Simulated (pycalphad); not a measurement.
Source of the numbers: pycalphad with the COST 507 light-alloy database (1999); pressure 1 atm. The database dates from 1999; later assessments differ in places, in temperatures and in the compounds included. Amounts are mole fractions of atoms.

Question: Give the equilibrium state of Mg-21.8Zn (at.%) at 525 K.

Answer: hcp, fraction 0.601, with 1.7 Zn at.%; MGZN, fraction 0.399, with 52.0 Zn at.%.

Question: Give the equilibrium state of Mg-21.8Zn (at.%) at 600 K.

Answer: 
```
T = 600.00 K, P = 101325 Pa, N = 1 mol of atoms
G = -27295 J/mol, H = 4484 J/mol, S = 52.97 J/(mol K)  (SER reference)
chemical potentials (J/mol): Mg -22797, Zn -43432
phase             fraction      x(Mg)      x(Zn)
MG7ZN3              0.7495     0.7183     0.2817
HCP_A3              0.2505     0.9725     0.0275
```

Database names, with the compositions (at.%) that they take in these runs: MG7ZN3: Mg 72 Zn 28; MGZN: Zn 52 Mg 48. HCP_A3 is hcp.
